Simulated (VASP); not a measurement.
# A VASP study of InTe2Pb (revPBE + dDsC): structure first, properties next, part 3 of 5

What structure does InTe2Pb take at this level, and what are its properties? The cell is invented: it takes the structure of a Materials Project entry for InSnTe2 (space group 166 there), with some of its atoms replaced by other elements, volume scaled by an estimate. It may not be a known or stable phase. The atoms of the start are displaced at random from the sites of a R-3m cell.

VASP 6.6.1; revPBE with dDsC; plane waves and PAW (Pb_d, Te, In_d); invented cell.

Still holding for the runs below: This run has no spin polarisation. Its electron count is odd, so without a moment it is a metal by construction. The k-mesh is coarse for a metal.

So far. Step 2 (Rough relaxation of the start cell): It ends with a largest force of 0.027 eV/Å and a pressure of -0.09 GPa. Step 3 (Relaxing cell and atoms (revPBE + dDsC)): It ends with a largest force of 0.009 eV/Å and a pressure of -0.01 GPa.

### Step 4. Density, ELF and potential (revPBE + dDsC)

The relaxed cell gets a fresh self-consistent run, on a basis set for its own volume, to fix the density and to check the remaining stress.

INCAR reads:

```
SYSTEM = InTe2Pb
PREC = Accurate
ENCUT = 400
EDIFF = 1E-06
NELM = 100
ISMEAR = 0
SIGMA = 0.05
LREAL = .FALSE.
ALGO = Normal
GGA = RE
IVDW = 4
NBANDS = 25
LORBIT = 11
LWAVE = .FALSE.
LCHARG = .TRUE.
ISIF = 2
LELF = .TRUE.
LVHAR = .TRUE.
```

POSCAR reads:

```
InTe2Pb
1.0
    3.8231721500     -2.2111303400      0.0000000000
    3.8231721500      2.2111303400      0.0000000000
   -2.6061319600      0.0000000000      7.4423285400
Pb Te In
1 2 1
Direct
    0.5000000000      0.5000000000      0.5000000000
    0.2551974620      0.2551974620      0.7613455080
    0.7448025380      0.7448025380      0.2386544920
    0.0000000000      0.0000000000      0.0000000000
```

KPOINTS reads:

```
Automatic mesh
0
Gamma
6 6 3
0 0 0
```

Potentials, in the order of the species: Pb_d, Te and In_d (PBE family, release 64).

The cell reached was symmetrised within 0.01 Å before this step, which raises the operations from 2 to 4, which the run then keeps.

Run with:

```
$ mpirun -np 2 vasp_std
```

Numbers of over 12 decimals in the logs are rounded to 6 here.

The log of the run:

```text
[banner, memory and clock lines left out]
running    2 mpi-ranks, on    1 nodes
 distrk:  each k-point on    2 cores,    1 groups
 distr:  one band on    1 cores,    2 groups

 POSCAR found type information on POSCAR PbTeIn
 POSCAR found :  3 types and       4 ions
 [... a notice as in an earlier step ...]

 LDA part: xc-table for (Slater+PW92), standard interpolation
|                                                                             |
|           W    W    AA    RRRRR   N    N  II  N    N   GGGG   !!!           |
|           W    W   A  A   R    R  NN   N  II  NN   N  G    G  !!!           |
|           W    W  A    A  R    R  N N  N  II  N N  N  G       !!!           |
|           W WW W  AAAAAA  RRRRR   N  N N  II  N  N N  G  GGG   !            |
|           WW  WW  A    A  R   R   N   NN  II  N   NN  G    G                |
|           W    W  A    A  R    R  N    N  II  N    N   GGGG   !!!           |
|                                                                             |
|     The number of bands has been changed from the values supplied in        |
|     The orbitals not found in the WAVECAR file will be initialized with     |
|     random numbers, which is usually adequate. For correlated               |
|     calculations, however, you should redo the groundstate calculation.     |
|     I found NBANDS = 25. Now, NBANDS = 26.                                  |
|                                                                             |

 POSCAR, INCAR and KPOINTS ok, starting setup
 FFT: planning ... GRIDC
 FFT: planning ... GRID_SOFT
 FFT: planning ... GRID
 WAVECAR not read
 entering main loop
       N       E                     dE             d eps       ncg     rms          rms(c)
DAV:   1     0.323229581538E+03    0.32323E+03   -0.14779E+04  1768   0.125E+03
DAV:   2     0.188097665147E+02   -0.30442E+03   -0.29829E+03  1818   0.351E+02
DAV:   3    -0.112675504093E+02   -0.30077E+02   -0.29539E+02  2290   0.130E+02
DAV:   4    -0.124682985457E+02   -0.12007E+01   -0.11913E+01  2222   0.279E+01
DAV:   5    -0.125215937745E+02   -0.53295E-01   -0.53286E-01  2732   0.527E+00    0.599E+00
DAV:   6    -0.123666853199E+02    0.15491E+00   -0.35319E-01  2322   0.517E+00    0.378E+00
DAV:   7    -0.123737865720E+02   -0.71013E-02   -0.20731E-01  2448   0.247E+00    0.817E-01
DAV:   8    -0.123719563656E+02    0.18302E-02   -0.30904E-02  2146   0.153E+00    0.420E-01
DAV:   9    -0.123728210832E+02   -0.86472E-03   -0.24317E-03  2116   0.431E-01    0.594E-02
DAV:  10    -0.123728261944E+02   -0.51113E-05   -0.64744E-04  2380   0.247E-01    0.340E-02
DAV:  11    -0.123728487744E+02   -0.22580E-04   -0.66508E-05  2470   0.489E-02    0.237E-02
DAV:  12    -0.123728675256E+02   -0.18751E-04   -0.24844E-05  1740   0.225E-02    0.126E-02
DAV:  13    -0.123728725474E+02   -0.50218E-05   -0.13149E-05  1666   0.255E-02    0.319E-03
DAV:  14    -0.123728731532E+02   -0.60576E-06   -0.15455E-06  1814   0.677E-03
 augmentation electrons   40.089310
 total        electrons   40.089310
 augmentation electrons   6276.52137028491
 total        electrons   6276.52137028491
 augmentation electrons   11.297358
 soft         electrons   28.791952
 total        electrons   40.089311
 translations:           2           2           1
   1 F= -.14390930E+02 E0= -.14389055E+02  d E =-.375178E-02
```

Elapsed: 72 s, on 2 MPI ranks of AMD EPYC 7R43, shared host; peak memory 0.33 GiB; 2.4 min of CPU time.

From OUTCAR (step 4):

```text
  LATTYP: Found a base centered monoclinic cell.
 ALAT       =     7.6463443000
 B/A-ratio  =     0.5783496670
 C/A-ratio  =     1.0312693977
 COS(beta)  =    -0.3304992072

 Subroutine GETGRP returns: Found  4 space group operations
 (whereof  4 operations were pure point group operations)

The static configuration has the point symmetry C_2h.

 Found     34 irreducible k-points:

   k-points           NKPTS =     34   k-points in BZ     NKDIM =     34   number of bands    NBANDS=     26

   ENCUT  =  400.0 eV  29.40 Ry    5.42 a.u.   7.20  7.20 12.86*2*pi/ulx,y,z

   NELECT =      39.0000    total number of electrons

 E-fermi :   6.5450

 k-point     1 :       0.0000    0.0000    0.0000
  band No.  band energies     occupation
    ...
     15       4.6664      2.00000
     16       4.9475      2.00000
     17       5.0197      2.00000
     18       5.3306      2.00000
     19       5.3331      2.00000
     20       7.5642      0.00000
     21       7.7349      0.00000
     22       8.0853      0.00000
     23       8.1063      0.00000
     24      11.0664      0.00000
    ...

 k-point     2 :       0.1667    0.0000    0.0000
  band No.  band energies     occupation
    ...
     15       3.6780      2.00000
     16       4.6256      2.00000
     17       4.7688      2.00000
     18       4.8925      2.00000
     19       5.5668      2.00000
     20       6.5921      0.18253
     21       8.6748      0.00000
     22       8.7543      0.00000
     23       9.1060      0.00000
     24      10.6246      0.00000
    ...

  Number of pair interactions contributing to vdW energy:   41607

  Edisp (eV):   -2.01806

  Total       0.02521    -0.00748    -0.01130     0.00000     0.00000     0.00730
  in kB       0.32102    -0.09527    -0.14392     0.00000     0.00000     0.09299
  external pressure =        0.03 kB  Pullay stress =        0.00 kB

  energy-cutoff  :      400.00
  volume of cell :      125.83
      direct lattice vectors                 reciprocal lattice vectors
     3.823172150 -2.211130340  0.000000000     0.130781451 -0.226128687  0.045796650
     3.823172150  2.211130340  0.000000000     0.130781451  0.226128687  0.045796650
    -2.606131960  0.000000000  7.442328540     0.000000000  0.000000000  0.134366549

 POSITION                                       TOTAL-FORCE (eV/Angst)
 -----------------------------------------------------------------------------------
      2.52011      0.00000      3.72116        -0.000000      0.000000      0.000000
     -0.03284      0.00000      5.66618         0.005275      0.000000      0.005246
      5.07305      0.00000      1.77615        -0.005275      0.000000     -0.005246
      0.00000      0.00000      0.00000        -0.000000      0.000000      0.000000
 -----------------------------------------------------------------------------------
    total drift:                               -0.000000      0.000000      0.000000

  FREE ENERGIE OF THE ION-ELECTRON SYSTEM (eV)
  ---------------------------------------------------
  free  energy   TOTEN  =       -14.3909304878 eV

  energy  without entropy=      -14.3871787057  energy(sigma->0) =      -14.38905460

 total charge
# of ion       s       p       d       tot
------------------------------------------
    1        1.451   0.623   9.832  11.905
    2        1.376   1.989   0.027   3.392
    3        1.376   1.989   0.027   3.392
    4        0.958   0.437   9.873  11.268
--------------------------------------------------
tot          5.161   5.038  19.759  29.958

[... 1 part as in an earlier step ...]

[... 7 further parts left out ...]
```

This step gave:

```yaml
scf_cycles: 14
bands: 26
symmetry_operations: 4
fermi_energy: 6.545 eV
pressure: 0.002728 GPa
```

Valence electrons inside each PAW sphere by angular momentum. Sphere charges, by row:

```csv
atom,s (e),p (e),d (e),tot (e)
Pb1,1.451,0.623,9.832,11.9
Te2,1.376,1.989,0.027,3.392
Te3,1.376,1.989,0.027,3.392
In4,0.958,0.437,9.873,11.27
```

Valence density in the ac plane at fractional y = 0.000, with atoms of In within 0.2 Å of it. It is the smooth field of the valence electrons, not physical close to the nuclei.

Ten steps, logarithmic in the rise over the least value, from '_' (0 e/Å³) to '@' (11 e/Å³), each cell a mean:
```
@@%%++::..________..::++##@@
##++--::............::==**##
==--::..............::--====
......::::::::::::......::::
......::::----::::..........
__..::::--------::..________
__..::--------::::..________
__..::::----::::..__________
__..::::::::::....__________
__......::......____________
____........________________
____________________________
____________________..______
________________..........__
____________....::::::::....
____________..::::----::....
__________..::::------::::..
________....::--------::....
________....::------::::....
..........::::::::::::::....
----::::....::::::::....::::
****++--::............::--++
@@%%**--::..______....--**%%
@@@@**--..________..::==##@@
```
Columns run along a (4.4 Å), rows up along c (7.9 Å). Atoms in or near the plane, at fractional coordinates: In at (0.00, 0.00).

Electrostatic potential energy in the ac plane at fractional y = 0.000, with atoms of In within 0.2 Å of it. With pseudopotentials it is smooth inside the atoms' cores, unlike the true potential.

Values in eV, 24 rows by 14 columns, each cell a mean:
```
-68 -64 -38  -7   0   2   3   3   2   0  -5 -33 -64 -68
-58 -40 -15  -2   1   2   2   2   2   0  -4 -25 -51 -62
-23 -10  -2   0   1   1   0   1   1   0  -2 -10 -23 -30
 -2  -1   0   0  -2  -3  -3  -2   0   0   0  -1  -3  -3
  1   1   1  -2  -5  -9  -9  -5  -2   1   1   1   1   1
  2   2  -1  -5 -12 -19 -14  -6  -2   1   2   2   2   2
  3   1  -2  -6 -14 -18 -11  -5   0   2   3   3   3   3
  3   1  -1  -5  -8  -9  -5  -2   1   3   3   3   3   3
  3   2   0  -2  -3  -3  -1   1   2   3   3   3   3   3
  3   2   1   0   0   0   1   2   3   3   3   3   3   3
  3   2   2   2   2   2   2   3   3   3   3   3   3   3
  3   3   2   2   2   3   3   3   3   3   2   2   3   3
  3   3   3   3   3   3   3   3   2   2   2   2   2   3
  3   3   3   3   3   3   3   2   2   1   1   1   2   2
  3   3   3   3   3   3   2   1  -1  -2  -2   0   1   2
  3   3   3   3   3   2   1  -2  -5  -6  -5  -3   0   2
  3   3   3   3   3   2  -1  -5 -12 -15 -10  -4   0   2
  3   3   3   3   2   1  -3  -8 -18 -19 -11  -3   0   2
  2   1   2   2   2   0  -3  -7 -13 -11  -6  -2   1   2
 -1  -2  -1   0   1   0  -2  -4  -5  -4  -2   0   1   0
-12 -14  -9  -2  -1   0   0  -1  -1   0   0   0  -1  -5
-52 -50 -34 -10  -2   1   2   2   2   1   0  -2 -14 -35
-68 -67 -52 -17  -2   1   2   3   2   1  -1 -12 -41 -63
-68 -68 -55 -16  -2   1   3   3   2   1  -3 -26 -60 -68
```
Columns run along a (4.4 Å; values clipped at the 3rd and 97th percentile), rows up along c (7.9 Å). Atoms in or near the plane, at fractional coordinates: In at (0.00, 0.00).

ELF in the ac plane at fractional y = 0.000, with atoms of In within 0.2 Å of it. It is the smooth field of the valence electrons, not physical close to the nuclei.

Ten even steps from '_' (0.03) to '@' (0.85), each cell a mean:
```
____--::::........::::--..__
..::--::----------::::--::..
----::--++**##**++--::------
::::==**%%@@@@%%##++--::::::
::--**%%@@@@@@@@%%**--......
::++%%@@@@@@@@@@%%**--..____
--**%%@@@@@@@@@@%%++::______
--**%%@@@@@@@@%%**--..______
--++##%%@@%%%%**==..________
..--++******++--..__________
__..::------::..____________
____........________________
________________..::::::....
____________..--==++++==--::
..________..==**##%%%%##**==
::______..==##%%@@@@@@@@##++
::______::**%%@@@@@@@@@@%%++
..____..--##@@@@@@@@@@@@##==
......::==##@@@@@@@@@@%%**--
::::::::==**%%@@@@@@%%**==::
------::--++##%%%%##**==::::
::::----::--==++====--::----
____::--::::::....::::--::..
..__::--::..______..::--..__
```
Columns run along a (4.4 Å), rows up along c (7.9 Å). Atoms in or near the plane, at fractional coordinates: In at (0.00, 0.00).

The pressure is 0.00 GPa and the largest force 0.007 eV/Å.

(Part 3 of 5 ends here.)

[Lines on the potential files, build, host, timing and source positions are cut from VASP's logs without a mark.]

[Logs are printed without paths, hosts, clocks, repeated set-up lines and the standing remarks that a program may print on its own settings, such as how far it seeks lower states.]

[Hosts, paths, dates, database ids (printed as entryN), source tags and the programs' standing remarks are cut or masked in the printed files.]

[A measured line is paired with the nearest computed mode of its activity, which favours agreement.]

[In band tables of VASP the shares of atoms and orbitals are scaled to a sum of 1 inside the atoms' spheres.]
